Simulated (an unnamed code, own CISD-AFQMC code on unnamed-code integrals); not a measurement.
CH2, SMILES `[CH2]` (excited singlet) (charge 0, multiplicity 1). This singlet is an excited state, 0.39 eV above the relaxed triplet at the level composite: frozen-core CCSD(T) with HF/cc-pV5Z and the correlation energy extrapolated as X^-3 from cc-pVQZ and cc-pV5Z, plus full CI minus CCSD(T) in cc-pVDZ // PBE0-D3(BJ)/def2-TZVP (unnamed code).

Cartesian coordinates (Å):
```xyz
3

C     -0.0015     0.4688     0.0000
H      0.8628    -0.2317     0.0000
H     -0.8614    -0.2371     0.0000
```
Charge 0, multiplicity 1.

Frozen-core energies in cc-pVTZ from the unnamed code at a geometry from PBE0-D3(BJ)/def2-TZVP; the HF reference has <S^2> = 0.00 (restricted, and unstable towards unrestricted orbitals) and the T1 diagnostic is 0.009.

| level | energy (Ha) |
|---|---|
| HF | -38.89216 |
| MP2 | -39.03093 |
| CCSD | -39.05655 |
| CCSD(T) | -39.06138 |

**Question.** Estimate the energies of CCSDT, phaseless AFQMC, CISD trial (own CISD-AFQMC code on the unnamed code integrals; ±0.15 mHa) and CCSDT(Q), and give each level's difference from CCSDT(Q).

**Answer.** 
| level | energy (Ha) | difference from CCSDT(Q) (mHa) |
|---|---|---|
| MP2 | -39.03093 | 31.45 |
| CCSD | -39.05655 | 5.83 |
| CCSD(T) | -39.06138 | 1.00 |
| CCSDT | -39.06219 | 0.19 |
| phaseless AFQMC, CISD trial (own CISD-AFQMC code on the unnamed code integrals; ±0.15 mHa) | -39.06211 | 0.26 |
| CCSDT(Q) | -39.06238 | 0.00 |
